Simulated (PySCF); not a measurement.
Gas-phase reaction: BCl3.NH3 → BHCl2 + HCl + NH

Computed with PySCF and rigid-rotor harmonic-oscillator thermochemistry at 1 bar. † marks an energy on the PBE0/def2-TZVP geometry and frequencies. MP2 freezes the core. Open shells (unrestricted): NH (multiplicity 3); the rest are closed-shell singlets. Adducts (BCl3.NH3) have no counterpoise correction, and HF, PBE, BLYP, B3LYP and PBE0 lack dispersion. BCl3.NH3: computed as isolated molecules; such fragments, hydroxides, amides, oligomers or adducts are transient or little studied in the gas. MP2 isn't extrapolated to the basis-set limit; its ΔH°(298 K) is 575.8 kJ in def2-SVP and 587.0 kJ in def2-TZVPP. The harmonic model lacks anharmonicity and excited electronic states, which grow with temperature; levels with a mode under 35 cm⁻¹ are left out. Internal rotation in BCl3.NH3 is treated as a harmonic vibration of one conformer, which makes the entropy rough.

ΔH° and ΔS° at 298 K: BLYP/def2-TZVP† 503 kJ, 305 J/K; HF/def2-TZVP† 346 kJ, 305 J/K; MP2/def2-SVP† 576 kJ, 305 J/K; PBE0/def2-QZVP† 557 kJ, 305 J/K; PBE0/def2-SVP† 589 kJ, 305 J/K.

Q: With the heat capacities included, give log10 K (1 bar) at 800, 1200, 1400, 1800, 2500 K from BLYP/def2-TZVP†, HF/def2-TZVP†, MP2/def2-SVP†, PBE0/def2-QZVP†, PBE0/def2-SVP†.

A: 
```tsv
T (K)	BLYP/def2-TZVP†	HF/def2-TZVP†	MP2/def2-SVP†	PBE0/def2-QZVP†	PBE0/def2-SVP†
800	-16.9	-6.6	-21.6	-20.4	-22.5
1200	-6.0	0.9	-9.1	-8.3	-9.7
1400	-2.9	3.0	-5.6	-4.9	-6.1
1800	1.2	5.7	-0.9	-0.4	-1.3
2500	5.1	8.4	3.6	3.9	3.3
```
